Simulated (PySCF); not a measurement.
Gas-phase reaction: Ga2H6 + 2 NH2 + H2 → 2 GaH3.NH3

Energies from PySCF, thermal terms from the rigid-rotor harmonic-oscillator model, ideal gas at 1 bar. † marks an energy on the PBE0/def2-TZVP geometry and frequencies; other levels use their own. MP2 freezes the core. 6-31G* has spherical d functions here. Open shells (unrestricted): NH2 (multiplicity 2); the rest are closed-shell singlets. Ga: all electrons, no relativistic terms. Adducts (GaH3.NH3) have no counterpoise correction, and HF, PBE, BLYP, B3LYP and PBE0 lack dispersion. Ga2H6, GaH3.NH3: computed as isolated molecules; such fragments, hydroxides, amides, oligomers or adducts are transient or little studied in the gas. MP2 isn't extrapolated to the basis-set limit; its ΔH°(298 K) is -579.2 kJ in def2-SVP and -556.4 kJ in def2-TZVPP. The harmonic model lacks anharmonicity and excited electronic states, which grow with temperature; levels with a mode under 35 cm⁻¹ are left out. Soft modes under 120 cm⁻¹ make the harmonic entropy rough for GaH3.NH3.

ΔH° and ΔS° at 298 K: BLYP/def2-TZVP† -485 kJ, -249 J/K; HF/6-31G* -397 kJ, -248 J/K; M06-2X/def2-TZVP† -534 kJ, -249 J/K; MP2/def2-SVP† -579 kJ, -249 J/K; MP2/def2-TZVPP† -556 kJ, -249 J/K.

With the heat capacities included, give log10 K (1 bar) at 600, 1000, 1400, 1800, 2500 K from BLYP/def2-TZVP†, HF/6-31G*, M06-2X/def2-TZVP†, MP2/def2-SVP†, MP2/def2-TZVPP†.


```csv
T (K),BLYP/def2-TZVP†,HF/6-31G*,M06-2X/def2-TZVP†,MP2/def2-SVP†,MP2/def2-TZVPP†
600,29.1,21.4,33.3,37.2,35.3
1000,12.1,7.4,14.6,17.0,15.8
1400,4.8,1.5,6.7,8.3,7.5
1800,0.9,-1.8,2.3,3.6,2.9
2500,-2.9,-4.9,-1.9,-0.9,-1.4
```
